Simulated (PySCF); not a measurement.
Gas-phase reaction: 2 SnH3F + 2 F ⇌ 2 SnF2 + 3 H2

Method: PySCF energies (xtb for GFN2) plus ideal-gas RRHO corrections (1 bar). † marks an energy on the PBE0/def2-TZVP geometry and frequencies; other levels use their own. MP2 and CCSD(T) freeze the core. Open shells (unrestricted): F (multiplicity 2); the rest are closed-shell singlets. GFN2 has no spin-polarisation term. Spin-orbit splitting is ignored; it lowers the true energy and changes the entropy of F. Sn: scalar-relativistic def2 core potential, no spin-orbit coupling. SnH3F: computed as isolated molecules; such fragments, hydroxides, amides, oligomers or adducts are transient or little studied in the gas. MP2 isn't extrapolated to the basis-set limit. CCSD(T) isn't extrapolated to the basis-set limit.

```csv
level,"ΔH°(298 K), kJ"
BLYP/def2-TZVP†,[?]
CCSD(T)/def2-SVP†,-765
CCSD(T)/def2-TZVPP†,-834
GFN2-xTB,[?]
MP2/def2-SVP†,-819
MP2/def2-TZVPP†,[?]
PBE0/def2-QZVP†,-853
LDA/def2-TZVP†,[?]
ωB97M-V/def2-TZVP†,-870
```

**Question.** Some entries are withheld; supply them.

**Answer.** 
- BLYP/def2-TZVP†, ΔH°(298 K), kJ: -989
- GFN2-xTB, ΔH°(298 K), kJ: -1044
- MP2/def2-TZVPP†, ΔH°(298 K), kJ: -924
- LDA/def2-TZVP†, ΔH°(298 K), kJ: -989
